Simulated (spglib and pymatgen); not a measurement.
Simulated powder pattern, Cu Kα, λ = 1.54184 Å (kinematic, ideal powder, no thermal factors, no anomalous dispersion; the 14 strongest lines at most, above 1 %, up to 2θ = 90°):

| 2θ (°) | I/Imax (%) |
|---|---|
| 18.69 | 34 |
| 26.49 | 18 |
| 26.63 | 20 |
| 32.73 | 31 |
| 37.91 | 23 |
| 42.50 | 100 |
| 42.68 | 92 |
| 46.67 | 33 |
| 46.93 | 43 |
| 47.01 | 34 |
| 65.22 | 18 |
| 74.48 | 16 |
| 74.81 | 17 |
| 75.07 | 21 |

**Question.** To which candidate does the pattern belong?
A) Fe3Ni3Pt2, Pmmm (No. 47), a = 3.6478 Å, b = 3.6816 Å, c = 7.2305 Å, α = β = γ = 90.00°
B) Ce4Ni3Pt, Pmm2 (No. 25), a = 3.7071 Å, b = 4.2914 Å, c = 10.6455 Å, α = β = γ = 90.00°
C) Ga4Ni3Pt, R3, hexagonal axes (No. 146), a = b = 6.6953 Å, c = 8.2651 Å, α = β = 90.00°, γ = 120.00°
D) Dy2Ga3Ni, P3m1 (No. 156), a = b = 4.2911 Å, c = 7.5116 Å, α = β = 90.00°, γ = 120.00°

**Answer.** C, Ga4Ni3Pt, R3, hexagonal axes (No. 146), a = b = 6.6953 Å, c = 8.2651 Å, α = β = 90.00°, γ = 120.00°

Other candidates: Dy2Ga3Ni, DFT-relaxed, Materials Project mp-1225386; Ce4Ni3Pt, DFT-relaxed, Materials Project mp-1226998; Fe3Ni3Pt2, DFT-relaxed, Materials Project mp-1224927.

The structure is the DFT-relaxed one (GGA, GGA+U or r2SCAN) of Materials Project entry mp-1224838. (spglib and pymatgen; tolerance 0.01 Å.)
